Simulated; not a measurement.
Density of states of PtBr2 (Fm-3m, 3 atoms in the cell).

```xyz
3
Lattice="0.0000 2.9720 2.9720 2.9720 0.0000 2.9720 2.9720 2.9720 0.0000" Properties=species:S:1:pos:R:3 pbc="T T T"
Pt     0.0000     0.0000     0.0000
Br     1.4860     1.4860     1.4860
Br     4.4579     4.4579     4.4579
```

Method: PBE (plane waves, PAW).

SCF settings: basis.ecutwfc = 420 eV; kpoints.mp_grid.grid = 8 8 8; hamiltonian.xc = pbe; hamiltonian.pseudopotentials = {kind: paw} (the program's default PAW files); scf.occupations.method = cold; scf.occupations.width = 0.136 eV. Keys of the DOS step: output.dos.nscf_kmesh.grid = 12 12 12.

The starting cell was generated: these elements placed on a structure prototype, without a prior relaxation; it need not be a known phase or ordering of this composition. Its lattice was rescaled by a random factor within 2.5 % of one. Spin-orbit coupling is off. Spin polarisation is off.

Total DOS (both spins), as means of the tabulated values in each energy bin; the zero is the program's Fermi level or highest filled level, and the curve is cut to this window:

```
E (eV) | states/eV/cell
    -7.88 | #################### 3.97
    -7.62 | ############## 2.79
    -7.38 | ########## 2.03
    -7.12 | ############# 2.56
    -6.88 | ######### 1.78
    -6.62 | #### 0.88
    -6.38 | ## 0.42
    -6.12 | ####### 1.47
    -5.88 | ########## 2.06
    -5.62 | ########### 2.15
    -5.38 | ############ 2.44
    -5.12 | #################### 4.04
    -4.88 | ############## 2.89
    -4.62 | ####### 1.38
    -4.38 | ########## 1.90
    -4.12 | ######## 1.64
    -3.88 | ################## 3.53
    -3.62 | ############################# 5.72
    -3.38 | ################## 3.61
    -3.12 | ################# 3.44
    -2.88 | ########## 1.93
    -2.62 | ##### 1.09
    -2.38 | ### 0.53
    -2.12 | ### 0.57
    -1.88 | ######## 1.55
    -1.62 | ######### 1.75
    -1.38 | ###### 1.23
    -1.12 | ###### 1.16
    -0.88 | ###### 1.12
    -0.62 | ###### 1.25
    -0.38 | ################# 3.30
    -0.12 | ################# 3.43
     0.12 | ############################## 5.99
     0.38 | ######## 1.56
     0.62 | #### 0.77
     0.88 | # 0.17
```

Around zero the curve holds about 5.6 states/eV/cell.

Keys are those of the program.
